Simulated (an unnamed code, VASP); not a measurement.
## BaZrO3 in two plane-wave programs

Aim: how closely do two programs agree when they are given the same cell, functional and k mesh?

Program: the unnamed code. Level of theory: plane waves, with VASP 6.6.1 beside it; relaxation of cell and atoms at LDA and elastic constants at LDA. Results are calculated unless marked as measured.

**1. The structure**

It takes space group Pm-3m (No. 221, cubic). Conventional cell: a = 4.159 Å, b = 4.159 Å, c = 4.159 Å, α = 90.00°, β = 90.00°, γ = 90.00°. Nearest to Ba lie 12 O at 2.94 Å. Zr has 6 O at 2.08 Å nearest. O has 2 Zr at 2.08 Å and 4 Ba at 2.94 Å nearest. Farther neighbours and most contacts between anions are not listed.

Coordinates:

```xyz
5
Lattice="4.1587 0.0000 0.0000 0.0000 4.1587 0.0000 0.0000 0.0000 4.1587" Properties=species:S:1:pos:R:3 pbc="T T T"
Ba    0.0000    0.0000    0.0000
Zr    2.0793    2.0793    2.0793
O     2.0793    2.0793    0.0000
O     2.0793    0.0000    2.0793
O     0.0000    2.0793    2.0793
```

**2. VASP: relaxation of cell and atoms, LDA**

The relaxed volume is the usual yardstick between codes: its relative difference is about their pressure difference at one cell divided by the bulk modulus.

Lines of VASP's logs that name or quote its potential files are left out.

INCAR

```
SYSTEM = BaZrO3
PREC = Accurate
ENCUT = 560
EDIFF = 1E-07
NELM = 100
ISMEAR = 0
SIGMA = 0.03
LREAL = .FALSE.
ALGO = Normal
GGA = CA
NBANDS = 26
LASPH = .TRUE.
LORBIT = 11
LWAVE = .FALSE.
LCHARG = .FALSE.
KPAR = 8
IBRION = 2
NSW = 50
ISIF = 3
EDIFFG = -0.002
```

POSCAR

```
BaZrO3
1.0
    4.1586942769      0.0000000000      0.0000000000
    0.0000000000      4.1586942769      0.0000000000
    0.0000000000      0.0000000000      4.1586942769
Ba Zr O
1 1 3
Direct
    0.0000000000      0.0000000000      0.0000000000
    0.5000000000      0.5000000000      0.5000000000
    0.5000000000      0.5000000000      0.0000000000
    0.5000000000      0.0000000000      0.5000000000
    0.0000000000      0.5000000000      0.5000000000
```

KPOINTS

```
Automatic mesh
0
Gamma
6 6 6
0 0 0
```

The projector-augmented-wave data sets are Ba_sv, Zr_sv and O (LDA family, release 64).

Launch:

```bash
mpirun -np 8 vasp_std
```

Numbers of over 12 decimals in the logs are rounded to 6 here.

The program printed:

```text
[banner, memory and clock lines left out]
running    8 mpi-ranks, on    1 nodes
 distrk:  each k-point on    1 cores,    8 groups
 distr:  one band on    1 cores,    1 groups

 POSCAR found type information on POSCAR BaZrO
 POSCAR found :  3 types and       5 ions
|                                                                             |
|           W    W    AA    RRRRR   N    N  II  N    N   GGGG   !!!           |
|           W    W   A  A   R    R  NN   N  II  NN   N  G    G  !!!           |
|           W    W  A    A  R    R  N N  N  II  N N  N  G       !!!           |
|           W WW W  AAAAAA  RRRRR   N  N N  II  N  N N  G  GGG   !            |
|           WW  WW  A    A  R   R   N   NN  II  N   NN  G    G                |
|           W    W  A    A  R    R  N    N  II  N    N   GGGG   !!!           |
|                                                                             |
|     For optimal performance we recommend to set                             |
|       NCORE = 2 up to number-of-cores-per-socket                            |
|     NCORE specifies how many cores store one orbital (NPAR=cpu/NCORE).      |
|     This setting can greatly improve the performance of VASP for DFT.       |
|     The default, NCORE=1 might be grossly inefficient on modern             |
|     multi-core architectures or massively parallel machines. Do your        |
|     Unfortunately you need to use the default for GW and RPA                |
|     calculations (for HF NCORE is supported but not extensively tested      |
|     yet).                                                                   |
|                                                                             |

 LDA part: xc-table for (Slater(with rela. corr.)+CA(PZ))
 , standard interpolation
 POSCAR, INCAR and KPOINTS ok, starting setup
 FFT: planning ... GRIDC
 FFT: planning ... GRID_SOFT
 FFT: planning ... GRID
 WAVECAR not read
 entering main loop
       N       E                     dE             d eps       ncg     rms          rms(c)
DAV:   1     0.332447796506E+03    0.33245E+03   -0.23124E+04  1040   0.161E+03
DAV:   2    -0.310717205997E+02   -0.36352E+03   -0.35727E+03  1278   0.384E+02
DAV:   3    -0.526348533751E+02   -0.21563E+02   -0.21510E+02  1716   0.902E+01
DAV:   4    -0.530628662766E+02   -0.42801E+00   -0.42768E+00  1452   0.109E+01
DAV:   5    -0.530733488893E+02   -0.10483E-01   -0.10481E-01  1502   0.123E+00    0.306E+01
DAV:   6    -0.459710780816E+02    0.71023E+01   -0.40237E+01  1256   0.407E+01    0.140E+01
DAV:   7    -0.458122729818E+02    0.15881E+00   -0.30790E+00  1372   0.101E+01    0.850E+00
DAV:   8    -0.457484175007E+02    0.63855E-01   -0.34001E-01  1320   0.435E+00    0.698E-01
DAV:   9    -0.457441327637E+02    0.42847E-02   -0.50210E-02  1548   0.131E+00    0.495E-01
DAV:  10    -0.457441206158E+02    0.12148E-04   -0.12980E-02  1416   0.960E-01    0.253E-01
DAV:  11    -0.457437573746E+02    0.36324E-03   -0.22713E-03  1296   0.414E-01    0.293E-02
DAV:  12    -0.457437587265E+02   -0.13519E-05   -0.11853E-04  1380   0.755E-02    0.270E-02
DAV:  13    -0.457437570592E+02    0.16673E-05   -0.85877E-06  1360   0.205E-02    0.291E-03
DAV:  14    -0.457437570681E+02   -0.89626E-08   -0.77852E-07  1500   0.701E-03
   1 F= -.45743757E+02 E0= -.45743757E+02  d E =-.457438E+02
 curvature:   0.00 expect dE= 0.000E+00 dE for cont linesearch  0.000E+00
 trial: gam= 0.00000 g(F)=  0.000E+00 g(S)=  0.137E-06 ort = 0.000E+00 (trialstep = 0.100E+01)
 search vector abs. value=  0.137E-06
 reached required accuracy - stopping structural energy minimisation
```

Hardware: 8 MPI ranks of AMD EPYC 7R43 (Zen 3), shared host.

OUTCAR, selected parts (step 2):

```text
ion  position               nearest neighbor table
   1  0.000  0.000  0.000-   3 2.94   4 2.94   5 2.94   4 2.94   5 2.94   3 2.94   5 2.94   5 2.94
                             3 2.94   4 2.94   4 2.94   3 2.94   2 3.60   2 3.60   2 3.60   2 3.60
   2  0.500  0.500  0.500-   3 2.08   4 2.08   5 2.08   3 2.08   4 2.08   5 2.08   1 3.60   1 3.60
                             1 3.60   1 3.60   1 3.60   1 3.60   1 3.60   1 3.60
   3  0.500  0.500  0.000-   2 2.08   2 2.08   1 2.94   1 2.94   1 2.94   1 2.94
   4  0.500  0.000  0.500-   2 2.08   2 2.08   1 2.94   1 2.94   1 2.94   1 2.94
   5  0.000  0.500  0.500-   2 2.08   2 2.08   1 2.94   1 2.94   1 2.94   1 2.94

  LATTYP: Found a simple cubic cell.
 ALAT       =     4.1586942769

 Subroutine GETGRP returns: Found 48 space group operations
 (whereof 48 operations were pure point group operations)

The static configuration has the point symmetry O_h .

 Found     20 irreducible k-points:

   k-points           NKPTS =     20   k-points in BZ     NKDIM =     20   number of bands    NBANDS=     26

   dimension x,y,z NGX =    32 NGY =   32 NGZ =   32
   dimension x,y,z NGXF=    64 NGYF=   64 NGZF=   64

   ENCUT  =  560.0 eV  41.16 Ry    6.42 a.u.   8.02  8.02  8.02*2*pi/ulx,y,z

   NELECT =      40.0000    total number of electrons

 k-points in reciprocal lattice and weights: Automatic mesh
   0.00000000  0.00000000  0.00000000       0.005
   0.16666667  0.00000000  0.00000000       0.028
   0.33333333  0.00000000  0.00000000       0.028
   0.50000000  0.00000000  0.00000000       0.014
   0.16666667  0.16666667  0.00000000       0.056
   0.33333333  0.16666667  0.00000000       0.111
   0.50000000  0.16666667  0.00000000       0.056
   0.33333333  0.33333333  0.00000000       0.056
   0.50000000  0.33333333  0.00000000       0.056
[...]
0.50000000  0.50000000  0.33333333       0.028
   0.50000000  0.50000000  0.50000000       0.005

 average (electrostatic) potential at core
       1 -32.6668       2 -77.6662       3 -70.3482       4 -70.3482       5 -70.3482

 E-fermi :   3.7707

 k-point     1 :       0.0000    0.0000    0.0000
  band No.  band energies     occupation
    ...
     16       2.6025      2.00000
     17       2.6025      2.00000
     18       3.4520      2.00000
     19       3.4520      2.00000
     20       3.4520      2.00000
     21       6.7585      0.00000
     22       6.7585      0.00000
     23       6.7585      0.00000
     24       8.1840      0.00000
     25       8.1840      0.00000
    ...

 k-point     2 :       0.1667    0.0000    0.0000
  band No.  band energies     occupation
    ...
     16       2.3403      2.00000
     17       2.3847      2.00000
     18       2.7626      2.00000
     19       3.3663      2.00000
     20       3.3663      2.00000
     21       6.8611      0.00000
     22       7.4057      0.00000
     23       7.4057      0.00000
     24       8.6437      0.00000
     25       8.6555      0.00000
    ...

 k-point     3 :       0.3333    0.0000    0.0000
  band No.  band energies     occupation
    ...
     16       1.9785      2.00000
     17       2.0111      2.00000
     18       2.0234      2.00000
     19       3.2637      2.00000
     20       3.2637      2.00000
     21       7.0962      0.00000
     22       8.7008      0.00000
     23       8.7008      0.00000
     24       9.5713      0.00000
     25       9.7177      0.00000
    ...

  Total       -0.0021718     -0.0021718     -0.0021718      0.0000000     -0.0000000      0.0000000
  in kB       -0.0483783     -0.0483783     -0.0483783      0.0000000     -0.0000000      0.0000000
  external PRESSURE =      -0.0483783 kB  Pullay stress =       0.0000000 kB

  energy-cutoff  :      560.00
  volume of cell :       71.92
      direct lattice vectors                 reciprocal lattice vectors
     4.158694277  0.000000000  0.000000000     0.240460090  0.000000000  0.000000000
     0.000000000  4.158694277  0.000000000     0.000000000  0.240460090  0.000000000
     0.000000000  0.000000000  4.158694277     0.000000000  0.000000000  0.240460090

 POSITION                                       TOTAL-FORCE (eV/Angst)
 -----------------------------------------------------------------------------------
      0.00000      0.00000      0.00000         0.000000      0.000000      0.000000
      2.07935      2.07935      2.07935         0.000000      0.000000      0.000000
      2.07935      2.07935      0.00000         0.000000      0.000000      0.000000
      2.07935      0.00000      2.07935         0.000000      0.000000      0.000000
      0.00000      2.07935      2.07935         0.000000      0.000000      0.000000
 -----------------------------------------------------------------------------------
    total drift:                                0.000000     -0.000000     -0.000000

  FREE ENERGIE OF THE ION-ELECTRON SYSTEM (eV)
  ---------------------------------------------------
  free  energy   TOTEN  =       -45.7437570681 eV

  energy  without entropy=      -45.7437570681  energy(sigma->0) =      -45.74375707

 reached required accuracy - stopping structural energy minimisation

 total charge
# of ion       s       p       d       tot
------------------------------------------
    1        2.000   5.619   0.290   7.909
    2        2.211   6.099   1.486   9.795
    3        1.549   3.476   0.000   5.025
    4        1.549   3.476   0.000   5.025
    5        1.549   3.476   0.000   5.025
--------------------------------------------------
tot          8.858  22.147   1.775  32.780

[... 3 further parts left out ...]
```

Harder data sets than Ba_sv exist (the GW ones), and pressures, volumes and forces can shift noticeably with them.

**3. The unnamed code: relaxation of cell and atoms, LDA**

The unnamed code runs on its default PAW (the set named soft_2) files.

The same cell, functional (in two slightly different forms), mesh and smearing now go to the unnamed code, which takes its cutoff from its data sets.

input.yaml

```yaml
crystal:
  lattice:
    - [4.1586942769, 0.0, 0.0]
    - [0.0, 4.1586942769, 0.0]
    - [0.0, 0.0, 4.1586942769]
  atoms:
    - { symbol: Ba, position: [0.0, 0.0, 0.0] }
    - { symbol: Zr, position: [0.5, 0.5, 0.5] }
    - { symbol: O, position: [0.5, 0.5, 0.0] }
    - { symbol: O, position: [0.5, 0.0, 0.5] }
    - { symbol: O, position: [0.0, 0.5, 0.5] }
hamiltonian:
  xc: lda
  pseudopotentials: { kind: paw }
kpoints:
  mp_grid: { grid: [6, 6, 6] }
scf:
  occupations: { method: gaussian, width: 0.03 }
relax:
  f_tol: 0.01
  max_steps: 60
  cell: { stress_tol: 0.05 }
output:
  forces: true
  stress: true
  write_density: true
  write_potential: true
  elf: true
  volumetric_format: npy
```

Launch:

```bash
dft run input.yaml --threads 4 --pin off --max-ram 9216MiB --backend cpu --events-out ev --progress --plain --runs-dir out
```

The program printed:

```text
Engine: dft, aarch64-unknown-linux-gnu
Pseudopotentials: kind: paw
Pseudopotential: Ba, paw, valence charge 10, recommended cutoff 420 eV (normal), Ba.paw
Pseudopotential: Zr, paw, valence charge 12, recommended cutoff 420 eV (normal), Zr.paw
Pseudopotential: O, paw, valence charge 6, recommended cutoff 420 eV (normal), O.paw
Functional definition: SPW92
  exchange = slater_x
  correlation = pw_c
Crystal: 5 atoms, lattice volume = 71.924 Å³
Basis set: ecut = 420 eV, 1365 PW (Γ)
Bands: 25, of which v1, the nominal top of the filled ones, is band 20 counted from 1 (19 counted from 0)
Symmetry: 48 space group operations
Space group: Pm-3m (ITA 221), of the structure as read, at distance tolerance 4.2e-5 Å
k-points: 20 of 216
Non-local potential: Ba, projectors of the file, l = 0: 3, l = 1: 2, l = 2: 2, l = 3: 2
Non-local potential: Zr, projectors of the file, l = 0: 3, l = 1: 2, l = 2: 2, l = 3: 2
Non-local potential: O, projectors of the file, l = 0: 2, l = 1: 2, l = 2: 1
PAW form: soft (Blöchl's): semilocal exchange-correlation on the pseudo side does not see the compensation charge
PAW frozen core: Ba, regenerated for the run's functional, and the local potential with it (the file was generated under x = pbe(κ = 0.804, μ = 0.219515), c = pbe(β = 0.066725))
PAW frozen core: Zr, regenerated for the run's functional, and the local potential with it (the file was generated under x = pbe(κ = 0.804, μ = 0.219515), c = pbe(β = 0.066725))
PAW frozen core: O, regenerated for the run's functional, and the local potential with it (the file was generated under x = pbe(κ = 0.804, μ = 0.219515), c = pbe(β = 0.066725))
PAW one-centre angular grid: Ba, 194 points (default); XC on 64 Gauss nodes
PAW one-centre angular grid: Zr, 590 points (default); XC on 64 Gauss nodes
PAW one-centre angular grid: O, 110 points (default); XC on 64 Gauss nodes
Initial density: superposition of atomic densities (neutral atoms: chi_scale 0, normalization atom), corrected by the library's trained network
Initial wavefunctions: pseudopotential atomic-orbital guess
Functional: x = slater, c = lda
SCF iter   1: F=—  HF=-11532.432820 eV  |F-HF|=—  |Δ(HF+E_count)|=         —  Δρ=1.65e-2  dr2=1.83e-1  ethr=1.77e-3  ⟨swp⟩=7.4  Hψ=2665  notcnv=0
preconditioner: auto → Resta (q_TF=auto, 2.474 Å⁻¹)  ε∞=3.8  [insulator: Δε(μ)=2.917 eV  Ē_g=16.005 eV  σ=0.030 eV  W_gap=1.00  n_scr=18 (ndim 8)  ℏωp=27.0 eV  f_vac=0.000  D(μ)=0.00/eV (n_scr^D=0)  ε∞_Penn≈3.8]
SCF iter   2: F=—  HF=-11532.391992 eV  |F-HF|=—  |Δ(HF+E_count)|=   4.08e-2  Δρ=6.00e-3  dr2=1.25e-2  ethr=4.57e-4  ⟨swp⟩=2.5  Hψ=986  notcnv=0  defer=18
SCF iter   3: F=—  HF=-11532.388760 eV  |F-HF|=—  |Δ(HF+E_count)|=   3.23e-3  Δρ=2.07e-3  dr2=1.56e-3  ethr=3.12e-5  ⟨swp⟩=2.0  Hψ=860  notcnv=0  defer=20
SCF iter   4: F=—  HF=-11532.388334 eV  |F-HF|=—  |Δ(HF+E_count)|=   4.25e-4  Δρ=2.18e-4  dr2=1.89e-5  ethr=3.91e-6  ⟨swp⟩=2.0  Hψ=732  notcnv=0  defer=20
SCF iter   5: F=—  HF=-11532.388336 eV  |F-HF|=—  |Δ(HF+E_count)|=   1.51e-6  Δρ=2.65e-5  dr2=4.89e-7  ethr=4.73e-8  ⟨swp⟩=2.0  Hψ=650  notcnv=0  defer=20
SCF iter   6: F=-11532.388336 eV  HF=-11532.388336 eV  |F-HF|=7.90e-9  |Δ(HF+E_count)|=   1.85e-7  Δρ=5.26e-6  dr2=1.86e-8  ethr=2.50e-10  ⟨swp⟩=9.1  Hψ=3336  notcnv=0
SCF 1 converged in 6 iterations: F = -11532.388336 eV  dr2 = 1.86e-8
  greatest PAW one-centre occupation: 0.997 electrons in one spin orbital (limit 2), on the Zr atom at site 1 (counted from 0), in its partial waves of l = 0
relax step   1: F+E_penalty+E_count = -11532.38833595 eV  Δ(F+E_penalty+E_count) = +0.000e0 eV  max|allowed force component| = 1.501e-29 eV/Å  Δτ_max = 0.0000 Å  P = -1.413 GPa  Ω = 71.924 Å³  (6 SCF iters, dr2 threshold 1.00e-7 eV, accepted)
[...]
relax step   2: F+E_penalty+E_count = -11532.39385530 eV  Δ(F+E_penalty+E_count) = -5.519e-3 eV  max|allowed force component| = 5.220e-30 eV/Å  Δτ_max = 0.0000 Å  P = +0.810 GPa  Ω = 71.043 Å³  energy of the carried Pulay correction = +3.796e-3 eV  (5 SCF iters, dr2 threshold 5.00e-7 eV, accepted)
[...]
relax step   3: F+E_penalty+E_count = -11532.39326973 eV  Δ(F+E_penalty+E_count) = +5.856e-4 eV  max|allowed force component| = 1.128e-29 eV/Å  Δτ_max = 0.0000 Å  P = -0.010 GPa  Ω = 71.361 Å³  energy of the carried Pulay correction = +2.419e-3 eV  (4 SCF iters, dr2 threshold 5.00e-7 eV, accepted)
[...]
relax step   4: F+E_penalty+E_count = -11532.39100511 eV  Δ(F+E_penalty+E_count) = +2.265e-3 eV  max|allowed force component| = 8.349e-30 eV/Å  Δτ_max = 0.0000 Å  P = -0.064 GPa  Ω = 71.361 Å³  stress off target by 6.36e-2 GPa  SCF on the basis re-selected at this cell (its energy is not comparable with the rows above)  (5 SCF iters)
[...]
relax step   5: F+E_penalty+E_count = -11532.39111672 eV  Δ(F+E_penalty+E_count) = -1.116e-4 eV  max|allowed force component| = 1.617e-29 eV/Å  Δτ_max = 0.0000 Å  P = -0.001 GPa  Ω = 71.336 Å³  energy of the carried Pulay correction = +1.066e-4 eV  (4 SCF iters, dr2 threshold 1.01e-8 eV, accepted)
[...]
relax step   6: F+E_penalty+E_count = -11532.39111672 eV  Δ(F+E_penalty+E_count) = -1.455e-11 eV  max|allowed force component| = 1.102e-29 eV/Å  Δτ_max = 0.0000 Å  P = -0.003 GPa  Ω = 71.336 Å³  stress off target by 2.63e-3 GPa  SCF on the basis re-selected at this cell (its energy is not comparable with the rows above)  (5 SCF iters)
basis re-selected at this cell: Δ(F+E_penalty+E_count) = -1.455e-11 eV, ΔP = -0.001 GPa vs the last step (what re-selecting the basis moved, of the pressure what is left beyond the Pulay correction that the steps carried, after the strain that the cell walked since its last selection, with what the two solves' SCF thresholds leave and, on support functions, any second-order correction that the steps lacked; it is no  [...]
SCF converged after 5 iterations
Free energy (F): -11532.391117 eV
Harris-Foulkes:  -11532.391117 eV  (|F-HF|=2.91e-11)
Internal energy: -11532.391117 eV  (E = F + TS)
E sigma→0 (E₀):  -11532.391117 eV
Fermi energy:    11.467182 eV
--- Per-component energies (eV) ---
  E_band       = -84.388854
  E_kinetic    = 1033.125197
  E_local      = -1909.469951  (includes V_loc(G=0)·N_el)
  E_nonlocal   = 289.153972
  E_hartree    = 673.193248
  E_xc         = -550.083025
  E_vxc        = -612.905340  (∫ρ·V_xc dr)
  E_paw        = -8346.907200  (= ΣΔE_a)
  E_vpaw       = -230.686638  (= ΣTr[D̂ρ^β])
  E_aug_tail   = 0.007652  (compensation charges beyond the density's cutoff)
  E_ewald      = -2722.354690
  E_core_change = 0.943681  (= ΣΔE_core)
  E_smearing   = -0.000000  (= −TS)
  E_closure    = 0.000000  (closes the sum)
  Σ components = -11532.391117   (vs F -11532.391117, Δ=0.00e0)
--- Forces (eV/Å), atoms counted from 1 ---
  atom   1  Ba    -0.00000000    -0.00000000     0.00000000
  atom   2  Zr    -0.00000000     0.00000000     0.00000000
  atom   3  O     -0.00000000    -0.00000000     0.00000000
  atom   4  O     -0.00000000     0.00000000     0.00000000
  atom   5  O      0.00000000    -0.00000000     0.00000000
  max |Σ_I F_I| component: 1.85e-29 eV/Å
--- Stress (GPa, compression-positive) ---
       -0.002632      -0.000000      -0.000000
       -0.000000      -0.002632      -0.000000
       -0.000000      -0.000000      -0.002632
  P = ⅓ Tr σ = -0.0026 GPa (-0.026 kbar)
--- Band table (eV; the first three rows and the last of 20) ---
  k-point 0: bands = [... 16 lower, 8.8034, 9.7176, 9.7176, 9.7176, 13.0660, 13.0660, 13.0660, 14.5353, ... 1 higher]
  k-point 1: bands = [... 16 lower, 8.6030, 9.0223, 9.6324, 9.6324, 13.1529, 13.7079, 13.7079, 14.9798, ... 1 higher]
  k-point 2: bands = [... 16 lower, 8.2557, 8.2828, 9.5306, 9.5306, 13.3482, 14.9985, 14.9985, 15.9046, ... 1 higher]
  k-point 19: bands = [... 16 lower, 7.3494, 9.8683, 9.8683, 9.8683, 16.0111, 16.0111, 16.0111, 17.1105, ... 1 higher]
--- Relaxed structure (4 steps of the walk, 4 accepted, 2 SCFs on fresh bases) ---
  F+E_penalty+E_count = -11532.39111672 eV   max|allowed force component| = 1.102e-29 eV/Å   (the final SCF, on the basis selected at the relaxed cell)
  cell:  # Å, volume = 71.3361 Å³
    - [4.147342, 0, 0]
    - [0, 4.147342, 0]
    - [0, 0, 4.147342]
  atoms:
    - { symbol: Ba, position: [0, 0, 0] }
    - { symbol: Zr, position: [0.5, 0.5, 0.5] }
    - { symbol: O, position: [0.5, 0.5, 0] }
    - { symbol: O, position: [0.5, 0, 0.5] }
    - { symbol: O, position: [0, 0.5, 0.5] }
```

Run time: 5.2 s. Hardware: 4 threads of Arm Neoverse V1, shared host; peak memory 0.41 GiB; 16 s of CPU time.

(Continued in part 2 of 2.)

[Lines on the potential files, build, host, timing and source positions are cut from VASP's logs without a mark.]

[Logs are printed without paths, hosts, clocks, repeated set-up lines and the standing remarks that a program may print on its own settings, such as how far it seeks lower states.]

[Hosts, paths, dates, database ids (printed as entryN), source tags and the programs' standing remarks are cut or masked in the printed files.]
